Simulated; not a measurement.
Species: C$_{2}$H$_{2}$ClF$_{3}$, net charge 0, singlet state. SMILES: FC(F)(F)CCl
Geometry from a B3LYP-D3(BJ)/def2-TZVP optimisation:
```xyz
8

C     -0.7468    -0.5363    -0.3693
C      0.7252    -0.2391    -0.1612
F      1.0808     0.9542    -0.6575
F      1.4501    -1.1814    -0.8035
F      1.0751    -0.2701     1.1323
Cl    -1.7884     0.6567     0.4435
H     -0.9630    -1.5209     0.0362
H     -0.9583    -0.5146    -1.4348
```
Charge 0, spin multiplicity 1.

Wanted: enthalpy of formation at 298 K, in kcal/mol. Terms: no spin-orbit coupling; LANL2DZ with its own core potentials from Na on; valence correlation only; non-relativistic; no dispersion term unless named; UHF or UKS for open shells. Basis-set limits of correlation are two-point, X^-3; Hartree-Fock from the larger set. [CCSD(T)-MP2]/basis is that difference in the basis named. Ab initio and DFT rows: single points at B3LYP-D3(BJ) geometries, with unscaled harmonic terms from B3LYP/6-31G* at its own minima, enthalpies of formation by atomisation with measured atoms.

```csv
species,coefficient,"E at B3LYP/LANL2DZ, Eh","E at PBE0/def2-TZVPD, Eh","H(298 K) - E, kcal/mol"
FC(F)(F)CCl,+1,-391.88062,-836.81388,31.88
C atom,-2,-37.85342,-37.80543,-
Cl atom,-1,-14.89606,-459.99797,-
F atom,-3,-99.74999,-99.67703,-
H atom,-2,-0.49891,-0.50104,-
```

The atoms take no thermal term, since their enthalpies of formation at 0 K are used: the result is the sum of coefficient times E, plus the molecule's thermal term, plus number times (enthalpy of formation minus H(298) - H(0)) over the atoms. Measured values of the atoms (G2/97 table in ASE), kcal/mol:

| atom | number | enthalpy of formation of the gas at 0 K | H(298) - H(0) of the element's standard state |
|---|---|---|---|
| C | 2 | 169.98 | 0.25 |
| Cl | 1 | 28.59 | 1.10 |
| F | 3 | 18.47 | 1.05 |
| H | 2 | 51.63 | 1.01 |

Coupled cluster is a level with limits of its own, used here on species with T1 under 0.025 (0.045 for open shells) and stable references: RI-MP2/CBS(aug-cc-pV(T+d)Z,aug-cc-pV(Q+d)Z)+[CCSD(T)-MP2]/aug-cc-pV(T+d)Z. Value to compare with, RI-MP2/CBS(aug-cc-pV(T+d)Z,aug-cc-pV(Q+d)Z)+[CCSD(T)-MP2]/aug-cc-pV(T+d)Z: -181.7 kcal/mol. 1 Eh = 627.5095 kcal/mol.

Q: Compute it at each level from the table, and compare with RI-MP2/CBS(aug-cc-pV(T+d)Z,aug-cc-pV(Q+d)Z)+[CCSD(T)-MP2]/aug-cc-pV(T+d)Z.

A: 
- B3LYP/LANL2DZ: the sum of coefficient times E is -1.02993 Eh, or -646.29 kcal/mol; the thermal terms add 31.88; the atoms' measured terms add 520.45. Result: -94.0 kcal/mol. Its difference against RI-MP2/CBS(aug-cc-pV(T+d)Z,aug-cc-pV(Q+d)Z)+[CCSD(T)-MP2]/aug-cc-pV(T+d)Z is 87.7 kcal/mol.
- PBE0/def2-TZVPD: the sum of coefficient times E is -1.17188 Eh, or -735.37 kcal/mol; the thermal terms add 31.88; the atoms' measured terms add 520.45. Result: -183.0 kcal/mol. Its difference against RI-MP2/CBS(aug-cc-pV(T+d)Z,aug-cc-pV(Q+d)Z)+[CCSD(T)-MP2]/aug-cc-pV(T+d)Z is -1.3 kcal/mol.
